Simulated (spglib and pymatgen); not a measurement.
## La3InNiS7 structure problem

```yaml
crystal:
  lattice:
    - [10.17431, 0.00000, 0.00000]
    - [-5.08716, 8.81121, 0.00000]
    - [0.00000, 0.00000, 6.32981]
  atoms:
    - { symbol: La, position: [0.85295, 0.22385, 0.80762] }
    - { symbol: La, position: [0.62910, 0.85295, 0.30762] }
    - { symbol: La, position: [0.77615, 0.62910, 0.80762] }
    - { symbol: La, position: [0.14705, 0.77615, 0.30762] }
    - { symbol: La, position: [0.37090, 0.14705, 0.80762] }
    - { symbol: La, position: [0.22385, 0.37090, 0.30762] }
    - { symbol: In, position: [0.33333, 0.66667, 0.87923] }
    - { symbol: In, position: [0.66667, 0.33333, 0.37923] }
    - { symbol: Ni, position: [0.00000, 0.00000, 0.99554] }
    - { symbol: Ni, position: [0.00000, 0.00000, 0.49554] }
    - { symbol: S, position: [0.12873, 0.21723, 0.72826] }
    - { symbol: S, position: [0.91150, 0.12873, 0.22826] }
    - { symbol: S, position: [0.78277, 0.91150, 0.72826] }
    - { symbol: S, position: [0.87127, 0.78277, 0.22826] }
    - { symbol: S, position: [0.08850, 0.87127, 0.72826] }
    - { symbol: S, position: [0.21723, 0.08850, 0.22826] }
    - { symbol: S, position: [0.56995, 0.08123, 0.54711] }
    - { symbol: S, position: [0.48872, 0.56995, 0.04711] }
    - { symbol: S, position: [0.91877, 0.48872, 0.54711] }
    - { symbol: S, position: [0.43005, 0.91877, 0.04711] }
    - { symbol: S, position: [0.51128, 0.43005, 0.54711] }
    - { symbol: S, position: [0.08123, 0.51128, 0.04711] }
    - { symbol: S, position: [0.33333, 0.66667, 0.49615] }
    - { symbol: S, position: [0.66667, 0.33333, 0.99615] }
```

Q: Compute the reciprocal basis b1, b2, b3 (a_i·b_j = 2π δ_ij).

A: rows in 1/Å:
```
0.6176  0.3565  0.0000
0.0000  0.7131  0.0000
0.0000  0.0000  0.9926
```

Zone volume 0.4371 Å⁻³.

Q: How many irreducible k-points remain of a Γ-centred 4×4×4 mesh, with time reversal?

A: 12 of 64.

Structure: Materials Project mp-1191485, relaxed with DFT. Analysis: spglib and pymatgen, 0.01 Å.
